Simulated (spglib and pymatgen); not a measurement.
# DyZn₁₂ in I4/mmm

```cif
data_Dy2Zn24
_chemical_formula_sum 'Dy2 Zn24'
_space_group_name_H-M_alt 'I4/mmm'
_space_group_IT_number 139
_space_group_name_Hall '-I 4 2'
_cell_length_a 8.76701
_cell_length_b 8.76701
_cell_length_c 5.10140
_cell_angle_alpha 90.000
_cell_angle_beta 90.000
_cell_angle_gamma 90.000
loop_
_atom_site_label
_atom_site_type_symbol
_atom_site_symmetry_multiplicity
_atom_site_Wyckoff_symbol
_atom_site_fract_x
_atom_site_fract_y
_atom_site_fract_z
_atom_site_occupancy
Dy1 Dy 2 a 0.00000 0.00000 0.00000 1
Zn1 Zn 8 f 0.25000 0.25000 0.25000 1
Zn2 Zn 8 i 0.00000 0.35381 0.00000 1
Zn3 Zn 8 j 0.00000 0.21673 0.50000 1
```

### Question
What layers does a cut along (100) meet, and what is the surface unit cell?

### Answer
Surface mesh 5.101 Å × 8.767 Å, angle 90.0°, area 44.72 Å². The stacking repeats (up to a lateral shift) every 4.384 Å. Layers (atoms within 0.1 Å grouped), per mesh:

| layer | height (Å) | atoms | gap to next (Å) |
|---|---|---|---|
| 1 | 0.00 | Dy Zn4 | 1.28 |
| 2 | 1.28 | Zn | 0.62 |
| 3 | 1.90 | Zn | 0.29 |
| 4 | 2.19 | Zn4 | 0.29 |
| 5 | 2.48 | Zn | 0.62 |
| 6 | 3.10 | Zn | 1.28 |

Coordinates from mp-1104551 of the Materials Project (computed, not measured). Analysis: spglib and pymatgen, 0.01 Å.
